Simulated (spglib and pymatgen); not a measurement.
Simulated powder pattern, Cu Kα1, λ = 1.54056 Å (kinematic, ideal powder, no thermal factors, no anomalous dispersion; the 14 strongest lines at most, above 1 %, up to 2θ = 90°):

```json
[
 {"2θ (°)": "21.43", "I/Imax (%)": "8.8"},
 {"2θ (°)": "24.77", "I/Imax (%)": "11"},
 {"2θ (°)": "27.77", "I/Imax (%)": "39"},
 {"2θ (°)": "31.77", "I/Imax (%)": "100"},
 {"2θ (°)": "37.55", "I/Imax (%)": "44"},
 {"2θ (°)": "41.72", "I/Imax (%)": "37"},
 {"2θ (°)": "49.10", "I/Imax (%)": "20"},
 {"2θ (°)": "50.86", "I/Imax (%)": "15"},
 {"2θ (°)": "57.37", "I/Imax (%)": "25"},
 {"2θ (°)": "60.47", "I/Imax (%)": "12"},
 {"2θ (°)": "66.35", "I/Imax (%)": "16"},
 {"2θ (°)": "69.93", "I/Imax (%)": "20"},
 {"2θ (°)": "72.66", "I/Imax (%)": "8.9"},
 {"2θ (°)": "88.16", "I/Imax (%)": "7.7"}
]
```

### Question
Which structure gives this pattern?
(A) LaSi3Os, I4mm (No. 107), a = b = 4.2859 Å, c = 9.9799 Å, α = β = γ = 90.00°
(B) La4GaSi3, Pmm2 (No. 25), a = 4.0744 Å, b = 4.5490 Å, c = 11.4231 Å, α = β = γ = 90.00°
(C) LaGaSi, I4₁md (No. 109), a = b = 4.3267 Å, c = 14.3631 Å, α = β = γ = 90.00°
(D) SrGaSi, P-6m2 (No. 187), a = b = 4.1796 Å, c = 4.7358 Å, α = β = 90.00°, γ = 120.00°

### Answer
C, LaGaSi, I4₁md (No. 109), a = b = 4.3267 Å, c = 14.3631 Å, α = β = γ = 90.00°

Other candidates: LaSi3Os, DFT-relaxed, Materials Project mp-1069882; La4GaSi3, DFT-relaxed, Materials Project mp-1225557; SrGaSi, DFT-relaxed, Materials Project mp-1218262.

Structure: Materials Project mp-1222823, relaxed with DFT. Analysis: spglib and pymatgen, 0.01 Å.
